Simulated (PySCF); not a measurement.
Vertical excitations of a molecule C₃H₇BO₂ from PySCF with TDA-PBE/def2-SVPD, as energy in eV (oscillator strength): 4.62 (0.027), 5.43 (0.007), 5.87 (0.001), 5.98 (0.022), 6.22 (0.000), 6.52 (0.110), 6.65 (0.010), 7.11 (0.057), 7.16 (0.005), 7.45 (0.005). Lowest triplet (TDA): 4.00 eV. Geometry: B3LYP-D3(BJ)/def2-SVP. Other conformers were not sampled.

Task: Pick the molecule that these values belong to.
A. C=CCB(O)O
B. CCB1OCO1
C. CB(C)C(=O)O
D. C[C@H]1CB(O)O1

Result: C, CB(C)C(=O)O
